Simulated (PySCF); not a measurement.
Gas-phase reaction: 3 NH₃ + HSiNH₂ + SiH₂ + 2 SiHCl₂ → 4 SiH₂ClNH₂

Energies from PySCF, thermal terms from the rigid-rotor harmonic-oscillator model, ideal gas at 1 bar. † marks an energy on the PBE0/def2-TZVP geometry and frequencies; other levels use their own. 6-31G* has spherical d functions here. Open shells (unrestricted): SiHCl₂ (multiplicity 2); the rest are closed-shell singlets. B3LYP is the form with VWN-RPA correlation. HSiNH₂, SiHCl₂, SiH₂ClNH₂: computed as isolated molecules; such fragments, hydroxides, amides, oligomers or adducts are transient or little studied in the gas. The harmonic model lacks anharmonicity and excited electronic states, which grow with temperature; levels with a mode under 35 cm⁻¹ are left out. Internal rotation in HSiNH₂, SiH₂ClNH₂ is treated as a harmonic vibration of one conformer, which makes the entropy rough.

ΔH° and ΔS° at 298 K: B3LYP/6-31G* -863 kJ, -453 J/K; BLYP/def2-TZVP† -803 kJ, -447 J/K; HF/6-31G* -844 kJ, -452 J/K; M06-2X/def2-TZVP† -917 kJ, -447 J/K.

### Question
With the heat capacities included, give log10 K (1 bar) at 600, 800, 1000, 1600, 2500 K from B3LYP/6-31G*, BLYP/def2-TZVP†, HF/6-31G*, M06-2X/def2-TZVP†.

### Answer
| T (K) | B3LYP/6-31G* | BLYP/def2-TZVP† | HF/6-31G* | M06-2X/def2-TZVP† |
|---|---|---|---|---|
| 600 | 51.6 | 46.7 | 50.0 | 56.6 |
| 800 | 33.1 | 29.5 | 31.8 | 36.9 |
| 1000 | 22.1 | 19.3 | 21.1 | 25.2 |
| 1600 | 6.0 | 4.3 | 5.3 | 8.1 |
| 2500 | -3.2 | -4.2 | -3.7 | -1.8 |
